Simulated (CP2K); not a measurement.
# A self-consistent single point of K5CuSb2 (R-3m, 8 atoms in the cell) with CP2K

Method of the run: PBEsol, GPW, DZVP-MOLOPT-PBE-GTH basis, GTH-PBE potentials (POTENTIAL_UZH) (CP2K).

The input file:

```
&GLOBAL
  PROJECT bulk
  RUN_TYPE ENERGY_FORCE
  PRINT_LEVEL MEDIUM
&END GLOBAL
&FORCE_EVAL
  METHOD Quickstep
  STRESS_TENSOR ANALYTICAL
  &DFT
    BASIS_SET_FILE_NAME BASIS_MOLOPT_UZH
    POTENTIAL_FILE_NAME POTENTIAL_UZH
    &QS
      METHOD GPW
      EPS_DEFAULT 1E-10
    &END QS
    &MGRID
      CUTOFF 600
      REL_CUTOFF 50
      NGRIDS 5
    &END MGRID
    &SCF
      SCF_GUESS ATOMIC
      EPS_SCF 1E-7
      MAX_SCF 100
      ADDED_MOS 11
      &DIAGONALIZATION
        ALGORITHM STANDARD
      &END DIAGONALIZATION
      &MIXING
        METHOD BROYDEN_MIXING
        ALPHA 0.2
        NBUFFER 10
        BETA 1
      &END MIXING
    &END SCF
    &KPOINTS
      SCHEME MONKHORST-PACK 4 4 4
      GAMMA_CENTERED T
    &END KPOINTS
    &XC
      &XC_FUNCTIONAL
        &PBE
          PARAMETRIZATION PBESOL
        &END PBE
      &END XC_FUNCTIONAL
    &END XC
    &PRINT
      &MO
        EIGENVALUES T
        OCCUPATION_NUMBERS T
        NDIGITS 8
        FILENAME mo
        &EACH
          QS_SCF 0
        &END EACH
        ADD_LAST NUMERIC
      &END MO
      &MULLIKEN ON
      &END MULLIKEN
    &END PRINT
  &END DFT
  &SUBSYS
    &CELL
      ABC 10.10907100 10.10907070 10.10907045
      ALPHA_BETA_GAMMA 34.70654245 34.70654089 34.70654290
      PERIODIC XYZ
    &END CELL
    &COORD
      K       13.36499050     4.17636650     2.56835400
      K        9.74770236     3.04601620     1.87321872
      K       16.98227864     5.30671680     3.26348928
      K        5.79479258     1.81078899     1.11358693
      K       20.93518842     6.54194401     4.02312107
      Cu       0.00000000     0.00000000     0.00000000
      Sb       2.35972272     0.73737927     0.45346858
      Sb      24.37025828     7.61535373     4.68323942
    &END COORD
    &KIND K
      BASIS_SET DZVP-MOLOPT-PBE-GTH-q9
      POTENTIAL GTH-PBE-q9
    &END KIND
    &KIND Cu
      BASIS_SET DZVP-MOLOPT-PBE-GTH-q11
      POTENTIAL GTH-PBE-q11
    &END KIND
    &KIND Sb
      BASIS_SET DZVP-MOLOPT-PBE-GTH-q5
      POTENTIAL GTH-PBE-q5
    &END KIND
  &END SUBSYS
  &PRINT
    &FORCES ON
    &END FORCES
    &STRESS_TENSOR ON
    &END STRESS_TENSOR
  &END PRINT
&END FORCE_EVAL
```

The program printed (abridged):

```
 GLOBAL| Method name                                                        CP2K
 GLOBAL| Project name                                                       bulk
 GLOBAL| Run type                                                   ENERGY_FORCE

 CELL| Volume [angstrom^3]:                                           298.885287
 CELL| Vector a [angstrom]:      10.109     0.000     0.000   |a| =    10.109071
 CELL| Vector b [angstrom]:       8.310     5.756     0.000   |b| =    10.109071
 CELL| Vector c [angstrom]:       8.310     2.597     5.137   |c| =    10.109070
 CELL| Angle (b,c), alpha [degree]:                                    34.706542
 CELL| Angle (a,c), beta  [degree]:                                    34.706541
 CELL| Angle (a,b), gamma [degree]:                                    34.706543
 CELL| Numerically orthorhombic:                                              NO
 CELL| Periodicity                                                           XYZ

 DFT| Spin restricted Kohn-Sham (RKS) calculation                            RKS
 DFT| Multiplicity                                                             1
 DFT| Number of spin states                                                    1
 DFT| Charge                                                                   0
 DFT| XC density smoothing                                                  NONE
 DFT| XC derivatives                                                          PW

 QS| Method:                                                                 GPW
 QS| Density plane wave grid type                        NON-SPHERICAL FULLSPACE
 QS| Number of grid levels:                                                    5
 QS| Density cutoff [a.u.]:                                                300.0
 QS| Multi grid cutoff [a.u.]: 1) grid level                               300.0
   [... lines left out ...]
 BRILLOUIN| Wavefunction type                                            COMPLEX
 BRILLOUIN| List of Kpoints [2 Pi/Bohr]                                       36
 BRILLOUIN| Number           Weight            X              Y              Z
 BRILLOUIN|     1           0.03125       -0.25000       -0.25000       -0.25000
 BRILLOUIN|     2           0.03125       -0.25000       -0.25000        0.00000
 BRILLOUIN|     3           0.03125       -0.25000       -0.25000        0.25000
   [... 33 lines left out ...]
 *******************************************************************************

 Extrapolation method: initial_guess

 Re-scaling the density matrix to get the right number of electrons
                  # Electrons              Trace(P)               Scaling factor
                           66                66.000                        1.000

 Number of electrons:                                                         66
 Number of occupied orbitals:                                                 33
 Number of molecular orbitals:                                                44

 Number of orbital functions:                                                121
 Number of independent orbital functions:                                    121
 SCF WAVEFUNCTION OPTIMIZATION

  Step     Update method      Time    Convergence         Total energy    Change
     1 NoMix/Diag. 0.20E+00      -     0.92137457      -200.1183229145 -2.00E+02
     2 Broy./Diag. 0.20E+00      -     0.05306409      -198.5051039321  1.61E+00
     3 Broy./Diag. 0.20E+00      -     0.09857019      -199.2125541106 -7.07E-01
     4 Broy./Diag. 0.20E+00      -     0.07888448      -199.9173926124 -7.05E-01
     5 Broy./Diag. 0.20E+00      -     0.10617395      -199.1414811294  7.76E-01
     6 Broy./Diag. 0.20E+00      -     0.02631819      -199.8270367295 -6.86E-01
     7 Broy./Diag. 0.20E+00      -     0.02130892      -199.6676642134  1.59E-01
   [... 12 lines left out ...]
    20 Broy./Diag. 0.20E+00      -     0.00000041      -199.7970205631 -2.48E-05
    21 Broy./Diag. 0.20E+00      -     0.00000079      -199.7970198044  7.59E-07
    22 Broy./Diag. 0.20E+00      -     0.00000013      -199.7970157495  4.05E-06
    23 Broy./Diag. 0.20E+00      -     0.00000018      -199.7970138273  1.92E-06
    24 Broy./Diag. 0.20E+00      -     0.00000003      -199.7970131772  6.50E-07
  *** SCF run converged in    24 steps ***

  Electronic density on regular grids:        -65.9999999856        0.0000000144
  Core density on regular grids:               65.9999999931       -0.0000000069
  Total charge density on r-space grids:        0.0000000074
  Total charge density g-space grids:           0.0000000074

  Overlap energy of the core charge distribution:               0.00000004571074
  Self energy of the core charge distribution:               -390.59089951886779
  Core Hamiltonian energy:                                     97.25676116508879
  Hartree energy:                                             125.25008337997502
  Exchange-correlation energy:                                -31.71295824905723

  Total energy:                                              -199.79701317715046

                     Mulliken Population Analysis

 #  Atom  Element  Kind  Atomic population                           Net charge
       1     K        1          8.572537                              0.427463
       2     K        1          8.717902                              0.282098
       3     K        1          8.717903                              0.282097
       4     K        1          8.948204                              0.051796
       5     K        1          8.948199                              0.051801
       6     Cu       2         11.440144                             -0.440144
       7     Sb       3          5.327556                             -0.327556
       8     Sb       3          5.327555                             -0.327555
 # Total charge                             66.000000                 -0.000000

 ENERGY| Total FORCE_EVAL ( QS ) energy [hartree]           -199.797013939903849

 FORCES| Atomic forces [hartree/bohr]
 FORCES|   Atom     x               y               z               |f|
 FORCES|      1 -6.64640496E-09  4.64610484E-09  3.74098456E-09   8.93061893E-09
 FORCES|      2  3.00211991E-05  9.39609237E-06  5.77238987E-06   3.19824864E-05
 FORCES|      3 -3.00153951E-05 -9.39317797E-06 -5.76768716E-06   3.19753335E-05
 FORCES|      4  3.03825676E-04  9.49653436E-05  5.84130340E-05   3.23636432E-04
 FORCES|      5 -3.03822013E-04 -9.49541492E-05 -5.84104419E-05   3.23629241E-04
 FORCES|      6  5.28054524E-10 -3.96007591E-10  1.92064085E-09   2.03089262E-09
 FORCES|      7  2.27376824E-04  7.10266090E-05  4.36989873E-05   2.42187119E-04
 FORCES|      8 -2.27380258E-04 -7.10450513E-05 -4.37120172E-05   2.42198104E-04
 FORCES| Sum    -8.50716821E-11 -8.34115394E-11 -7.34064011E-11
 FORCES| Total atomic force                                       1.39939900E-10

 STRESS| Analytical stress tensor [bar]
 STRESS|                        x                   y                   z
 STRESS|      x       -6.39531441650E+03   1.30303113194E+02   8.01974154235E+01
 STRESS|      y        1.30303113194E+02  -6.77176212350E+03   2.50751511132E+01
 STRESS|      z        8.01974154235E+01   2.50751511132E+01  -6.79697571901E+03
 STRESS| 1/3 Trace                                            -6.65468408633E+03
```

The run converged in 24 iterations.

The starting cell comes from a database of computed structures (which also holds hypothetical and non-ambient phases and stackings), without a prior relaxation at this level. Its lattice was rescaled by a random factor within 2.5 % of one. Values carry the incompleteness of an atom-centred basis. The potentials were made for another functional than the one used.

Cost on one core of a shared machine: roughly 7 min.
